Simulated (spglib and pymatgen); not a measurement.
CsSm(MoO₄)₂: monoclinic, a = 9.8870 Å, b = 5.1413 Å, c = 8.4262 Å, α = 90.00°, β = 91.75°, γ = 90.00°.

**Question.** Compute d for (031) and (113) and their interplanar angle.

**Answer.** d(031) = 1.679 Å, d(113) = 2.376 Å, angle between normals 51.5°; both lie in the zone [8 1 -3].

**Question.** Compute d for (-1 2 1) and (3 -2 0) and their interplanar angle.

**Answer.** d(-1 2 1) = 2.391 Å, d(3 -2 0) = 2.027 Å, angle between normals 151.3°; both lie in the zone [2 3 -4].

**Question.** Give the spacings of the planes (2 2 -1) and (2 -1 2) and the angle between them.

**Answer.** d(2 2 -1) = 2.209 Å, d(2 -1 2) = 2.691 Å, angle between normals 111.7°; both lie in the zone [1 -2 -2].

Structure: Materials Project mp-1213306, relaxed with DFT. Worked out with spglib and pymatgen to 0.01 Å.
